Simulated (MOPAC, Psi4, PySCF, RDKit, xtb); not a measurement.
Two geometries of C₃H₆O₂, SMILES C(CCO)=O, relaxed at B3LYP-D3(BJ)/def2-SVP with one dihedral held; other torsions can differ between them too.

Structure A

```
11

O      0.2131     1.9208    -0.1622
C      0.9870     1.0104    -0.3358
C      0.6201    -0.4460    -0.1828
C     -0.7376    -0.6663     0.4913
O     -1.8008    -0.7200    -0.4336
H      2.0477     1.2137    -0.6404
H      0.6200    -0.9169    -1.1830
H      1.4397    -0.9361     0.3753
H     -0.8957     0.1060     1.2658
H     -0.7273    -1.6439     0.9984
H     -1.9555     0.1838    -0.7420
```

Structure B

```
11

O      0.4438     1.9730     0.1840
C      0.9944     1.0235    -0.3262
C      0.5975    -0.4193    -0.1515
C     -0.7696    -0.6702     0.5241
O     -1.7193     0.3347     0.2994
H      1.8925     1.1833    -0.9778
H      0.6356    -0.8606    -1.1657
H      1.4170    -0.9160     0.4013
H     -0.5944    -0.8210     1.6110
H     -1.1865    -1.6172     0.1466
H     -1.2983     1.1773     0.5335
```

Task: Which is lower in energy at the level Psi4 with DF-MP2 (frozen core)/cc-pVTZ // B3LYP-D3(BJ)/def2-SVP, and by how much?

Result: A is lower, by 4.56 kJ/mol (dihedral C2–C3–C4–O5: 90° in A, 30° in B).

E(B) − E(A) in kJ/mol at the other levels, on the same two geometries: MMFF94 // B3LYP-D3(BJ)/def2-SVP (RDKit) 12.76; PBE/def2-TZVP // B3LYP-D3(BJ)/def2-SVP (Psi4) 2.69; PBE-D3(BJ)/def2-TZVP // B3LYP-D3(BJ)/def2-SVP (Psi4) 2.46; HF/cc-pVTZ // B3LYP-D3(BJ)/def2-SVP (Psi4) 7.93; UFF // B3LYP-D3(BJ)/def2-SVP (RDKit) 89.01; PM6, restricted, heats of formation // B3LYP-D3(BJ)/def2-SVP (MOPAC) 7.70; PM3, restricted, heats of formation // B3LYP-D3(BJ)/def2-SVP (MOPAC) 7.02; GFN1-xTB // B3LYP-D3(BJ)/def2-SVP (xtb) 1.95; restricted B3LYP/6-31G*, spherical d // B3LYP-D3(BJ)/def2-SVP (PySCF) 0.35.
